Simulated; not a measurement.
We look at the energy of configuration A over configuration B. The value is E(A) − E(B).

Cell A: a sheet of composition Al18AgH7N18 laid out as a (111) plane of AlN (zinc blende, F-43m), 44 atoms, hexagonal cell of 9.34 Å (75.5 Å²), symmetry P1 within 0.02 Å, 6.4 Å thick under 15 Å of vacuum, in-plane vectors held at the crystal's; planes from bottom to top: H7 | Al9N9 × 2 | Ag, its two faces unlike (dipole correction applied); added, foreign or displaced atoms, above the top plane and below the bottom plane and within the planes: two times NH bound through N to 3 Al at 1.91–1.92 Å; NH bound through N to 3 Al at 1.91 Å; NH bound through N to 3 Al at 1.90 Å; N bound to 4 Al at 1.83–2.10 Å; two times NH bound through N to 3 Al at 1.91–1.93 Å; NH bound through N to 3 Al at 1.90–1.92 Å and others; a model cell; partly filled levels (a metallic host or states in the gap) with PBE; spin state with PBE: net moment 0.2 μB a cell, k-point mesh 3×3×1.
```xyz
44
Lattice="9.3391 0.0000 0.0000 -4.6696 8.0879 0.0000 0.0000 0.0000 21.6592" Properties=species:S:1:pos:R:3 pbc="T T T"
N      0.0179    -0.0242     8.9141
Al     0.0167     1.7862     9.5237
N      0.0362     1.7800    11.3647
Al    -0.1592     0.0523    12.2055
N     -1.5681     2.6899     8.9527
Al    -1.5660     4.5080     9.5628
N     -1.5644     4.5225    11.4120
Al    -1.4087     2.7290    12.2535
N     -3.1460     5.4120     8.9999
Al    -3.1676     7.1716     9.7490
N     -3.2177     7.1747    11.6954
Al    -3.0763     5.3526    12.2822
N      3.0973    -0.0322     9.5659
Al     3.0803     1.8001     9.6872
N      3.0383     1.8503    11.7055
Al     3.1019    -0.0114    11.6647
N      1.5794     2.6485     8.8422
Al     1.5573     4.4771     9.3867
N      1.5514     4.4802    11.2039
Al     1.4578     2.8136    12.1895
N     -0.0211     5.4311     8.8957
Al     0.0314     7.1700     9.7383
N      0.0988     7.1689    11.6810
Al     0.0518     5.2847    12.1824
N      6.2057     0.0079     9.0015
Al     6.2572     1.7853     9.7131
N      6.3195     1.7842    11.6432
Al     6.4278    -0.0492    12.2961
N      4.6717     2.6886     9.5006
Al     4.6475     4.5149     9.6596
N      4.6564     4.5816    11.5859
Al     4.6830     2.7189    11.6310
N      3.1422     5.3712     8.8120
Al     3.1127     7.1570     9.4883
N      3.1292     7.1221    11.3222
Al     2.9971     5.3768    12.1445
H      0.1491    -0.0785     7.8935
H     -1.6553     2.6577     7.9264
H     -3.2051     5.4989     7.9749
H      1.6725     2.5190     7.8258
H     -0.1072     5.5892     7.8815
H      6.0742     0.0747     7.9819
H      3.2787     5.3348     7.7919
Ag     1.5388     4.5773    14.1673
```

Cell B: a slab of AlN (zinc blende, F-43m) cut along (111), 44 atoms, hexagonal cell of 9.34 Å (75.5 Å²), symmetry P1 within 0.02 Å, 6.5 Å thick under 15 Å of vacuum, in-plane vectors held at the crystal's; planes from bottom to top: H7 | Al9N9 × 2 | Ag, its two faces unlike (dipole correction applied); added, foreign or displaced atoms, above the top plane and below the bottom plane and within the planes: two times NH bound through N to 3 Al at 1.90–1.93 Å; two times NH bound through N to 3 Al at 1.91–1.95 Å; AlN bound through N to 3 Al at 1.85–1.88 Å; NH bound through N to 3 Al at 1.90–1.95 Å; N bound to 4 Al at 1.83–1.94 Å; NH bound through N to 3 Al at 1.89–1.94 Å and others; spin state with PBE: run without spin, k-point mesh 3×3×1.
```yaml
crystal:
  lattice:
    - [9.33913, 0.00000, 0.00000]
    - [-4.66957, 8.08793, 0.00000]
    - [0.00000, 0.00000, 21.58981]
  atoms:
    - { symbol: N, position: [0.00328, 0.99627, 0.41705] }
    - { symbol: Al, position: [0.11061, 0.21837, 0.44869] }
    - { symbol: N, position: [0.11209, 0.22102, 0.53513] }
    - { symbol: Al, position: [0.97869, 0.99917, 0.56771] }
    - { symbol: N, position: [0.99672, 0.32652, 0.41731] }
    - { symbol: Al, position: [0.10970, 0.55508, 0.43999] }
    - { symbol: N, position: [0.11434, 0.56207, 0.52495] }
    - { symbol: Al, position: [0.00575, 0.34540, 0.56696] }
    - { symbol: N, position: [0.00160, 0.67010, 0.41196] }
    - { symbol: Al, position: [0.10097, 0.87875, 0.45563] }
    - { symbol: N, position: [0.09492, 0.87935, 0.54736] }
    - { symbol: Al, position: [0.98303, 0.64183, 0.56466] }
    - { symbol: N, position: [0.32873, 0.99258, 0.44959] }
    - { symbol: Al, position: [0.45277, 0.22434, 0.45115] }
    - { symbol: N, position: [0.44904, 0.23334, 0.54446] }
    - { symbol: Al, position: [0.33225, 0.99902, 0.54343] }
    - { symbol: N, position: [0.32919, 0.32228, 0.41539] }
    - { symbol: Al, position: [0.44390, 0.55140, 0.43435] }
    - { symbol: N, position: [0.44625, 0.55799, 0.51900] }
    - { symbol: Al, position: [0.33856, 0.35628, 0.56722] }
    - { symbol: N, position: [0.33398, 0.66980, 0.41149] }
    - { symbol: Al, position: [0.44460, 0.88074, 0.45507] }
    - { symbol: N, position: [0.45052, 0.87840, 0.54696] }
    - { symbol: Al, position: [0.32508, 0.64053, 0.56361] }
    - { symbol: N, position: [0.65953, 0.99600, 0.41734] }
    - { symbol: Al, position: [0.76886, 0.22270, 0.44721] }
    - { symbol: N, position: [0.77716, 0.22049, 0.53546] }
    - { symbol: Al, position: [0.68726, 0.99961, 0.56666] }
    - { symbol: N, position: [0.65870, 0.32222, 0.41625] }
    - { symbol: Al, position: [0.77050, 0.54178, 0.43432] }
    - { symbol: N, position: [0.78170, 0.56259, 0.52007] }
    - { symbol: Al, position: [0.68438, 0.35583, 0.56439] }
    - { symbol: N, position: [0.66550, 0.66347, 0.40281] }
    - { symbol: Al, position: [0.77427, 0.88287, 0.43677] }
    - { symbol: N, position: [0.77435, 0.88228, 0.52209] }
    - { symbol: Al, position: [0.66441, 0.66143, 0.55122] }
    - { symbol: H, position: [0.02692, 0.99895, 0.37038] }
    - { symbol: H, position: [0.98779, 0.31508, 0.36984] }
    - { symbol: H, position: [0.01822, 0.69555, 0.36534] }
    - { symbol: H, position: [0.32799, 0.29947, 0.36873] }
    - { symbol: H, position: [0.34284, 0.69834, 0.36514] }
    - { symbol: H, position: [0.63869, 0.00466, 0.37105] }
    - { symbol: H, position: [0.66711, 0.66289, 0.35512] }
    - { symbol: Ag, position: [0.59280, 0.52426, 0.65600] }
```

Plane-wave PAW calculations with the program, its PAW set soft_1, cutoff 420 eV, 500 eV for r2SCAN. The structures are at rest with PBE, within the held lattices; other levels are single points on them. HSE06 runs on coarser k-point meshes, mended by the PBE difference between the two meshes. Some cells are metallic or hold partly filled levels, where a hybrid on a coarse mesh is less sure. Neutral cells; Fermi-Dirac smearing of at most 0.05 eV in the solids, energies taken to zero width. The lattices are those relaxed with PBE or held as stated, so at other levels the solids can be strained, which adds to the spread. Larger cells are relaxed from a start prepared with the learned potential CHGNet, on a coarser mesh till forces fall under 0.03 eV/Å, which some starts already meet. A dispersion term (D3(BJ), or D4 for r2SCAN) was computed beside these levels and is taken off wherever the name lacks it. Space groups of crystals are read within 0.01 Å. No zero-point or thermal terms. The structures are the rest points that the relaxations reached, not proven lowest. No search over spin orders was made beyond those shown. No correction for cell size. The state moves with the level: A has a net moment of 0.0 μB with r2SCAN and 0.2 μB with PBE. The state moves with the level: A has a net moment of 0.4 μB with HSE06 and 0.2 μB with PBE.

### Question
Predict the value from PBE.

### Answer
-0.07 eV for A less B, so A lies lower.

### Question
How does the value move with the functional?

### Answer
```tsv
Level	value (eV)	less PBE
r2SCAN	-0.33	-0.26
HSE06	-0.26	-0.19
```

The levels shown span 0.26 eV, from r2SCAN (-0.33) to PBE (-0.07).
